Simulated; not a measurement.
Input:

Input for the program:
```yaml
crystal:
  periodic: [false, false, false]
  atoms:
    - {symbol: W, position_ang: [-0.15665955, -0.13998518, -0.02671771]}
    - {symbol: O, position_ang: [-1.40538369, -1.25579892, -0.23968300]}
    - {symbol: Cl, position_ang: [-0.40466123, 1.98654735, -0.83841279]}
    - {symbol: Cl, position_ang: [1.74794806, -0.78623588, 1.06750540]}
basis:
  gaussian:
    orbitals: def2-TZVP
hamiltonian:
  xc: b3lyp
  dispersion: d3bj
magnetization: {spin_polarized: true, initial_magnetization: 2}
phonons: {temperatures: {t_min: 298.15, t_max: 298.15, t_step: 100}}
```

Task: Predict the final energy.

Result: -1062.97645 Eh (B3LYP-D3(BJ)/def2-TZVP). The basis has 145 functions.

The spin state was set by rule; other spins were not relaxed.
